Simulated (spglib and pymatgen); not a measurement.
Simulated powder pattern, Co Kα, λ = 1.79026 Å (kinematic, ideal powder, no thermal factors, no anomalous dispersion; the 14 strongest lines at most, above 1 %, up to 2θ = 90°):

| 2θ (°) | I/Imax (%) |
|---|---|
| 20.46 | 47 |
| 21.96 | 26 |
| 26.83 | 25 |
| 26.86 | 30 |
| 27.81 | 83 |
| 28.10 | 100 |
| 30.56 | 52 |
| 30.87 | 24 |
| 30.94 | 45 |
| 31.00 | 61 |
| 32.78 | 57 |
| 35.12 | 29 |
| 38.27 | 27 |
| 40.42 | 22 |

Question: To which candidate does the pattern belong?
A) K4PH5Se3O16, P1 (No. 1), a = 7.5877 Å, b = 7.7995 Å, c = 7.8632 Å, α = 71.35°, β = 87.68°, γ = 85.71°
B) KVHSe2O7, P2₁/m (No. 11), a = 4.1592 Å, b = 10.6228 Å, c = 7.9591 Å, α = γ = 90.00°, β = 96.84°
C) K2PH3SeO8, Pc (No. 7), a = 7.3957 Å, b = 7.6028 Å, c = 9.7047 Å, α = γ = 90.00°, β = 128.87°
D) KAlP4H4O14, P-1 (No. 2), a = 4.9559 Å, b = 7.5583 Å, c = 7.8699 Å, α = 81.68°, β = 83.66°, γ = 73.92°

Answer: A, K4PH5Se3O16, P1 (No. 1), a = 7.5877 Å, b = 7.7995 Å, c = 7.8632 Å, α = 71.35°, β = 87.68°, γ = 85.71°

Other candidates: KVHSe2O7, DFT-relaxed, Materials Project mp-644015; KAlP4H4O14, DFT-relaxed, Materials Project mp-722684; K2PH3SeO8, DFT-relaxed, Materials Project mp-1211877.

Structure: Materials Project mp-695043, relaxed with DFT. By spglib and pymatgen, symprec 0.01 Å.
